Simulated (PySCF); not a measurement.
Gas-phase reaction: 2 AlHCl₂ + NH₂ ⇌ AlCl₃.NH₃ + Al + HCl

Computed with PySCF and rigid-rotor harmonic-oscillator thermochemistry at 1 bar. † marks an energy on the PBE0/def2-TZVP geometry and frequencies; other levels use their own. 6-31G* has spherical d functions here. Open shells (unrestricted): NH₂ (multiplicity 2), Al (multiplicity 2); the rest are closed-shell singlets. Spin-orbit splitting is ignored; it lowers the true energy and changes the entropy of Al. Adducts (AlCl₃.NH₃) have no counterpoise correction, and HF, PBE, BLYP, B3LYP and PBE0 lack dispersion. AlHCl₂: computed as isolated molecules; such fragments, hydroxides, amides, oligomers or adducts are transient or little studied in the gas.

| level | ΔH°(298 K), kJ |
|---|---|
| HF/6-31G* | ? |
| HF/def2-TZVP† | 44 |
| M06-2X/def2-TZVP† | -20 |
| PBE/def2-SVP | ? |
| PBE/def2-TZVP† | -13 |
| PBE0/def2-SVP† | ? |
| r2SCAN/def2-TZVP† | 13 |

What belongs in the gaps?


- HF/6-31G*, ΔH°(298 K), kJ: 41
- PBE/def2-SVP, ΔH°(298 K), kJ: -27
- PBE0/def2-SVP†, ΔH°(298 K), kJ: -22
